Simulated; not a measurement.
A user runs the unnamed code on a (100) slab of SrZrSe3 (parent structure as set up here; 10 atoms in the cell) and asks whether the run is sound. The aim is a self-consistent single point with DFT, PBE, plane waves, default PAW files.

Cell that was meant: a = 5.1656 Å, b = 5.1656 Å, c = 19.6279 Å, α = 90.00°, β = 90.00°, γ = 90.00°.

Part of the input:

Input for the unnamed code:
```yaml
    - { symbol: Se, position: [0.500000, 0.000000, 0.564773] }
    - { symbol: Se, position: [0.000000, 0.500000, 0.564773] }
basis:
  ecutwfc: 170.0
kpoints:
  mp_grid:
    grid: [4, 4, 1]
```

Log, with long lists cut:

```
   [... lines left out ...]
Bands: 84, of which v1, the nominal top of the filled ones, is band 70 counted from 1 (69 counted from 0)
Symmetry: 8 space group operations
Space group: P4mm (ITA 99), of the structure as read, at distance tolerance 8.1e-5 Å
k-points: 6 of 16
Initial density: superposition of atomic densities (neutral atoms: chi_scale 0, normalization atom), corrected by the library's trained network
Initial wavefunctions: pseudopotential atomic-orbital guess
Eigensolver: davidson
Functional: x = pbe(κ = 0.804, μ = 0.2195149727645171), c = pbe(β = 0.06672455060314922)
SCF iter   1: F=—  HF=-48237.897238 eV  |F-HF|=—  |Δ(HF+E_count)|=         —  Δρ=2.67e-2  dr2=2.46e0  ethr=1.77e-3  ⟨swp⟩=10.8  Hψ=2246  notcnv=0
all-band conjugate gradients solve this SCF's bands
preconditioner: auto → LDOS
SCF iter   2: F=—  HF=-48228.799038 eV  |F-HF|=—  |Δ(HF+E_count)|=    9.10e0  S|Δr|=    0.00e0  Δρ=1.88e-2  dr2=4.64e0  ethr=1.76e-3  ⟨swp⟩=3.0  Hψ=1403  notcnv=0  defer=47
   [... lines left out ...]
SCF iter   9: F=—  HF=-48226.729233 eV  |F-HF|=—  |Δ(HF+E_count)|=   1.96e-3  S|Δr|=    0.00e0  Δρ=2.68e-5  dr2=2.61e-6  ethr=3.86e-9  ⟨swp⟩=3.0  Hψ=957  notcnv=0  defer=38
SCF iter  10: F=—  HF=-48226.729238 eV  |F-HF|=—  |Δ(HF+E_count)|=   4.88e-6  S|Δr|=    0.00e0  Δρ=1.17e-5  dr2=4.22e-7  ethr=1.87e-9  ⟨swp⟩=2.0  Hψ=616  notcnv=0  defer=38
SCF iter  11: F=-48226.729239 eV  HF=-48226.729239 eV  |F-HF|=3.25e-8  |Δ(HF+E_count)|=   4.96e-7  S|Δr|=    0.00e0  Δρ=2.11e-6  dr2=4.32e-8  ethr=7.14e-11  ⟨swp⟩=13.0  Hψ=2098  notcnv=0
SCF 1 converged in 11 iterations: F = -48226.729239 eV  dr2 = 4.32e-8
Stability not checked (fill_not_monotonic)
Free energy (F): -48226.729239 eV
Internal energy: -48226.727305 eV  (E = F + TS)
E sigma→0 (E₀):  -48226.728594 eV
Entropy (-TS):   -0.001933 eV (-0.193 meV/atom)
Fermi energy:    3.073852 eV
--- Forces (eV/Å), atoms counted from 1 ---
  atom   1  Sr     0.00000000     0.00000000    -0.17517061
  atom   2  Sr    -0.00000000     0.00000000    -1.49838952
  atom   3  Zr     0.00000000     0.00000000     1.21587809
   [... lines left out ...]
  atom  10  Se     0.00000000     0.00000000    -0.07051025
--- Stress (GPa, compression-positive) ---
       -1.010773       0.000000      -0.000000
        0.000000      -1.010773       0.000000
       -0.000000       0.000000       0.343912
  P = ⅓ Tr σ = -0.5592 GPa (-5.592 kbar)
  The stress holds the Pulay correction. Without it, at fixed plane waves, as pw.x and ABINIT print it: P = -62.8929 GPa
```

**Question.** Is this run sound? If not, what is wrong?

**Answer.** The run is not sound. The fault is a basis or grid far too coarse for these potentials. Far below the cutoff that the potentials were made for, the basis cannot represent the orbitals near the nuclei, and energies, forces and above all the stress go wrong. To fix it, restore the cutoff that the potentials need and check convergence. The run converged in 11 iterations without an error; against the sound input the free energy goes up by 5.64 eV/atom and the largest force goes from 2.214 to 1.908 eV/Å.

An input that runs soundly differs in these lines (not the only fix; some lines may just follow from the change or write a value another way):
```diff
-  ecutwfc: 170.0
+  ecutwfc: 420.0
```

With that input, the run converged in 9 iterations: free energy E − TS (on the zero of these files) -48283.1047 eV; Fermi level (on the code's own zero) 3.13 eV; pressure averaged over the cell with its vacuum 0.71 GPa; largest force (vector length) 2.214 eV/Å (DFT, PBE, plane waves, default PAW files).

On the sound input: the starting cell was generated: these elements placed on a structure prototype, without a prior relaxation; it need not be a known phase or ordering of this composition. The slab is cut from that crystal, and its faces are unrelaxed. Its lattice was rescaled in the plane by a random factor within 2.5 % of one. Spin polarisation is off, though cut faces can carry moments; the slab shows no gap. The two faces of this cut differ, and no dipole correction was used. Forces in this geometry exceed 1 eV/Å.
